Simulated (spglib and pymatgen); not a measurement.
**Si₃N₄: a form to analyse**

Given:

```
CELL_PARAMETERS angstrom
      7.75224     0.00000     0.00000
     -3.87612     6.71364     0.00000
      0.00000     0.00000     5.61885
ATOMIC_POSITIONS crystal
  Si 0.08184 0.56959 0.19640
  Si 0.43041 0.51225 0.19640
  Si 0.48775 0.91816 0.19640
  Si 0.56959 0.08184 0.69640
  Si 0.51225 0.43041 0.69640
  Si 0.91816 0.48775 0.69640
  Si 0.91377 0.16719 0.98848
  Si 0.83281 0.74658 0.98848
  Si 0.25342 0.08623 0.98848
  Si 0.16719 0.91377 0.48848
  Si 0.74658 0.83281 0.48848
  Si 0.08623 0.25342 0.48848
  N  0.34445 0.39000 0.46907
  N  0.61000 0.95445 0.46907
  N  0.04555 0.65555 0.46907
  N  0.39000 0.34445 0.96907
  N  0.95445 0.61000 0.96907
  N  0.65555 0.04555 0.96907
  N  0.00000 0.00000 0.98901
  N  0.00000 0.00000 0.48901
  N  0.99638 0.31473 0.73485
  N  0.68527 0.68165 0.73485
  N  0.31835 0.00362 0.73485
  N  0.31473 0.99638 0.23485
  N  0.68165 0.68527 0.23485
  N  0.00362 0.31835 0.23485
  N  0.66667 0.33333 0.64075
  N  0.33333 0.66667 0.14075
```

Problem. Find the space group, the conventional cell and the occupied Wyckoff positions.

Solution. Trigonal, point group 3m, Pearson symbol hP28; the primitive cell holds 28 atoms. Sites, in one of the equivalent choices of origin:

Space group P31c (No. 159); a = 7.752 Å, b = 7.752 Å, c = 5.619 Å, α = 90.00°, β = 90.00°, γ = 120.00°

```
atom  site  symmetry       x       y       z
----  ----  --------  ------  ------  ------
Si      6c         1  0.0818  0.5696  0.1964
Si      6c         1  0.0862  0.2534  0.4885
N       6c         1  0.0456  0.6556  0.4691
N       2a       3..  0.0000  0.0000  0.4890
N       6c         1  0.0036  0.3184  0.2349
N       2b       3..  0.3333  0.6667  0.1408
```

The structure is the DFT-relaxed one (GGA, GGA+U or r2SCAN) of Materials Project entry mp-2245. Worked out with spglib and pymatgen to 0.01 Å.
